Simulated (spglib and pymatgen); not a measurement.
Simulated powder pattern, Co Kα, λ = 1.79026 Å (kinematic, ideal powder, no thermal factors, no anomalous dispersion; the 14 strongest lines at most, above 1 %, up to 2θ = 90°):

```
2θ (°)  I/Imax (%)
------  ----------
34.44           56
41.01          100
49.51           37
52.10           12
54.60           16
57.03          9.8
61.70          7.6
70.50           19
72.62           13
74.71          9.5
80.88          9.3
84.93          8.1
86.94           16
88.95          8.1
```

Task: Which structure gives this pattern?
A. La3Cu3Sb4, I-43d (No. 220), a = b = c = 9.8909 Å, α = β = γ = 90.00°
B. Hf5CuSb3, P6₃/mcm (No. 193), a = b = 8.5212 Å, c = 5.7171 Å, α = β = 90.00°, γ = 120.00°
C. Ho3Cu3Sb4, I-43d (No. 220), a = b = c = 9.5608 Å, α = β = γ = 90.00°
D. Ho3(SbPd2)4, Fm-3m (No. 225), a = b = c = 13.1588 Å, α = β = γ = 90.00°

Result: C, Ho3Cu3Sb4, I-43d (No. 220), a = b = c = 9.5608 Å, α = β = γ = 90.00°

Other candidates: Hf5CuSb3, DFT-relaxed, Materials Project mp-1105851; La3Cu3Sb4, DFT-relaxed, Materials Project mp-1105594; Ho3(SbPd2)4, DFT-relaxed, Materials Project mp-1212316.

Coordinates from mp-1189310 of the Materials Project (computed, not measured). By spglib and pymatgen, symprec 0.01 Å.
